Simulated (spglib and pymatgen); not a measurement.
Space group Ima2 (No. 46); a = 7.2964 Å, b = 11.0775 Å, c = 6.4337 Å, α = β = γ = 90.00°

```json
[
 {"atom": "Ti", "site": "4b", "symmetry": "m..", "x": "0.2500", "y": "0.6976", "z": "0.3040"},
 {"atom": "Ti", "site": "4b", "symmetry": "m..", "x": "0.2500", "y": "0.2713", "z": "0.2624"},
 {"atom": "Ti", "site": "4b", "symmetry": "m..", "x": "0.2500", "y": "0.0009", "z": "0.4143"},
 {"atom": "Mn", "site": "8c", "symmetry": "1", "x": "0.5402", "y": "0.1211", "z": "0.1163"},
 {"atom": "Mn", "site": "4a", "symmetry": "..2", "x": "0.0000", "y": "0.0000", "z": "0.7597"},
 {"atom": "Ge", "site": "8c", "symmetry": "1", "x": "0.5052", "y": "0.1666", "z": "0.4947"},
 {"atom": "Ge", "site": "4b", "symmetry": "m..", "x": "0.2500", "y": "0.0363", "z": "0.0074"}
]
```

Question: List all atoms of the conventional cell.

Answer: 36 atoms, in fractional coordinates:

```tsv
atom	x	y	z
Ti	0.2500	0.6976	0.3040
Ti	0.2500	0.8024	0.8040
Ti	0.7500	0.1976	0.8040
Ti	0.7500	0.3024	0.3040
Ti	0.2500	0.2287	0.7624
Ti	0.2500	0.2713	0.2624
Ti	0.7500	0.7287	0.2624
Ti	0.7500	0.7713	0.7624
Ti	0.2500	0.0009	0.4143
Ti	0.2500	0.4991	0.9143
Ti	0.7500	0.5009	0.9143
Ti	0.7500	0.9991	0.4143
Mn	0.0402	0.6211	0.6163
Mn	0.0402	0.8789	0.1163
Mn	0.4598	0.6211	0.6163
Mn	0.4598	0.8789	0.1163
Mn	0.5402	0.1211	0.1163
Mn	0.5402	0.3789	0.6163
Mn	0.9598	0.1211	0.1163
Mn	0.9598	0.3789	0.6163
Mn	0.0000	0.0000	0.7597
Mn	0.0000	0.5000	0.2597
Mn	0.5000	0.0000	0.7597
Mn	0.5000	0.5000	0.2597
Ge	0.0052	0.6667	0.9947
Ge	0.0052	0.8333	0.4947
Ge	0.4948	0.6667	0.9947
Ge	0.4948	0.8333	0.4947
Ge	0.5052	0.1667	0.4947
Ge	0.5052	0.3333	0.9947
Ge	0.9948	0.1667	0.4947
Ge	0.9948	0.3333	0.9947
Ge	0.2500	0.0363	0.0074
Ge	0.2500	0.4637	0.5074
Ge	0.7500	0.5363	0.5074
Ge	0.7500	0.9637	0.0074
```

Structure: Materials Project mp-1106030, relaxed with DFT. By spglib and pymatgen, symprec 0.01 Å.
